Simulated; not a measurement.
Checking a run of the unnamed code on HfMo₂ (P1, 3 atoms in the cell). The aim is a self-consistent single point with DFT, LDA (PW92), plane waves, default PAW files made with PBE.

Cell that was meant: a = 5.0348 Å, b = 5.0348 Å, c = 5.0348 Å, α = 138.56°, β = 138.56°, γ = 60.04°.

Part of the input:

Input for the unnamed code:
```yaml
    - { symbol: Mo, position_ang: [-0.03196581, 0.02016053, 2.93762017] }
    - { symbol: Mo, position_ang: [0.01576472, -0.00180784, 5.81865131] }
kpoints:
  mp_grid: { grid: [1, 1, 1], shift: [0.5, 0.5, 0.5] }
hamiltonian:
  xc: lda
  pseudopotentials: { kind: paw }
```

Log, with long lists cut:

```
WARN basis.ecutwfc = 420 eV, the default
WARN dft: RAYON_NUM_THREADS=1 ignored (pool sized by the plan → 1); use --threads N
   [... lines left out ...]
PAW frozen core: Mo, regenerated for the run's functional, and the local potential with it
Initial density: superposition of atomic densities (neutral atoms: chi_scale 0, normalization atom), corrected by the library's trained network
Initial wavefunctions: pseudopotential atomic-orbital guess
Eigensolver: davidson
Functional: x = slater, c = lda
SCF iter   1: F=—  HF=-25164.657623 eV  |F-HF|=—  |Δ(HF+E_count)|=         —  Δρ=5.12e-2  dr2=1.26e0  ethr=1.77e-3  ⟨swp⟩=5.0  Hψ=113  notcnv=0
all-band conjugate gradients solve this SCF's bands
preconditioner: auto → Kerker (q_TF=auto, 2.717 Å⁻¹)
SCF iter   2: F=—  HF=-25164.441393 eV  |F-HF|=—  |Δ(HF+E_count)|=   2.16e-1  S|Δr|=    0.00e0  Δρ=2.82e-2  dr2=3.83e-1  ethr=1.77e-3  ⟨swp⟩=2.0  Hψ=45  notcnv=0
   [... lines left out ...]
SCF iter   9: F=—  HF=-25164.350815 eV  |F-HF|=—  |Δ(HF+E_count)|=   4.87e-8  S|Δr|=    0.00e0  Δρ=2.56e-5  dr2=3.40e-7  ethr=3.45e-9  ⟨swp⟩=2.0  Hψ=49  notcnv=0
SCF iter  10: F=—  HF=-25164.350815 eV  |F-HF|=—  |Δ(HF+E_count)|=   1.24e-8  S|Δr|=    0.00e0  Δρ=1.92e-5  dr2=1.77e-7  ethr=1.85e-10  ⟨swp⟩=5.0  Hψ=129  notcnv=0
SCF iter  11: F=-25164.350814 eV  HF=-25164.350814 eV  |F-HF|=6.02e-9  |Δ(HF+E_count)|=   1.40e-7  S|Δr|=    0.00e0  Δρ=4.29e-6  dr2=1.20e-8  ethr=1.85e-10  ⟨swp⟩=5.0  Hψ=111  notcnv=0
SCF 1 converged in 11 iterations: F = -25164.350814 eV  dr2 = 1.20e-8
Stability not checked (fill_not_monotonic)
Free energy (F): -25164.350814 eV
Internal energy: -25164.262239 eV  (E = F + TS)
E sigma→0 (E₀):  -25164.321289 eV
Entropy (-TS):   -0.088576 eV (-29.525 meV/atom)
Fermi energy:    19.316078 eV
--- Forces (eV/Å), atoms counted from 1 ---
  atom   1  Hf     1.04691570    -1.19627318    -1.53005200
  atom   2  Mo    -2.04722776     1.29225240    -2.12972972
  atom   3  Mo     1.00030806    -0.09598410     3.65973294
--- Stress (GPa, compression-positive) ---
      -16.023487      -1.175599       3.942697
       -1.175599     -16.104973      -1.522967
        3.942697      -1.522969     -30.978790
  P = ⅓ Tr σ = -21.0357 GPa (-210.357 kbar)
  The stress holds the Pulay correction. Without it, at fixed plane waves, as pw.x and ABINIT print it: P = -21.0760 GPa
```

Question: Can these results be used? Check the input.

Answer: The run is not sound. The fault is a single k-point for a small metallic cell. One k-point cannot sample the Fermi surface of a small cell. To fix it, use a converged k-point mesh. The run converged in 11 iterations without an error; against the sound input the free energy falls by 907 meV/atom, the pressure goes from -16.86 to -21.04 GPa and the largest force goes from 1.080 to 3.795 eV/Å.

The sound input it was made from differs as follows (other fixes are possible):
```diff
-  mp_grid: { grid: [1, 1, 1], shift: [0.5, 0.5, 0.5] }
+  mp_grid: { grid: [8, 8, 10], shift: [0.5, 0.5, 0.5] }
```

With that input, the run converged in 7 iterations: free energy E − TS (on the zero of these files) -25161.6299 eV; Fermi level (on the code's own zero) 19.12 eV; pressure -16.86 GPa; largest force (vector length) 1.080 eV/Å (DFT, LDA (PW92), plane waves, default PAW files made with PBE).

On the sound input: the starting cell was generated: these elements placed on a structure prototype, without a prior relaxation; it need not be a known phase or ordering of this composition. Its atoms were displaced at random. Spin polarisation is off. With a pressure of about -17 GPa the cell is away from its equilibrium volume at this level. Forces in this geometry exceed 1 eV/Å. The unnamed code's pressure includes its estimate of the finite-basis (Pulay) stress.
